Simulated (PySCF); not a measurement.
Gas-phase reaction: In(CH₃)₃ + InH ⇌ 2 InH₃ + C₃H₄ (allene)

Computed with PySCF and rigid-rotor harmonic-oscillator thermochemistry at 1 bar. † marks an energy on the PBE0/def2-TZVP geometry and frequencies. CCSD(T) freezes the core. All species are closed-shell singlets. B3LYP is the form with VWN-RPA correlation. In: scalar-relativistic def2 core potential, no spin-orbit coupling. Methyl groups turn as free rotors in In(CH₃)₃. InH, InH₃: computed as isolated molecules; such fragments, hydroxides, amides, oligomers or adducts are transient or little studied in the gas. CCSD(T) isn't extrapolated to the basis-set limit. The harmonic model lacks anharmonicity and excited electronic states, which grow with temperature; levels with a mode under 35 cm⁻¹ are left out. Soft modes under 120 cm⁻¹ make the harmonic entropy rough for In(CH₃)₃.

ΔH° and ΔS° at 298 K: B3LYP/def2-TZVP† 283 kJ, 122 J/K; BLYP/def2-TZVP† 271 kJ, 122 J/K; CCSD(T)/def2-SVP† 283 kJ, 122 J/K.

**Question.** With the heat capacities included, give log10 K (1 bar) at 500, 1000, 1600, 1800, 2000 K from B3LYP/def2-TZVP†, BLYP/def2-TZVP†, CCSD(T)/def2-SVP†.

**Answer.** 
| T (K) | B3LYP/def2-TZVP† | BLYP/def2-TZVP† | CCSD(T)/def2-SVP† |
|---|---|---|---|
| 500 | -23.1 | -21.9 | -23.2 |
| 1000 | -8.2 | -7.5 | -8.2 |
| 1600 | -2.4 | -2.1 | -2.4 |
| 1800 | -1.4 | -1.0 | -1.4 |
| 2000 | -0.5 | -0.2 | -0.5 |
